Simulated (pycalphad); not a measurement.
Computed with pycalphad from the COST 507 light-alloy database (1999), at 1 atm. The data set is of 1999 and partly superseded. Kinetics are ignored, which matters at the lower temperatures.

Q: How does the equilibrium phase assembly of Cr-80.8Al (at.%) change on cooling from 2127 °C to 252 °C?

A: 
```csv
T (°C),phases above,phases below
1125.4,liquid,AL9CR4_H + liquid
1059.9,AL9CR4_H + liquid,AL9CR4_L + liquid
1025.0,AL9CR4_L + liquid,AL4CR + liquid
941.4,AL4CR + liquid,AL11CR2 + AL4CR
```
Changes were sought between steps of 75 K, so a narrower field can be missed.

Database names, with the compositions (at.%) that they take in these runs: AL9CR4_H: Al 69 Cr 31; AL4CR: Al 80 Cr 20; AL11CR2: Al 85 Cr 15.
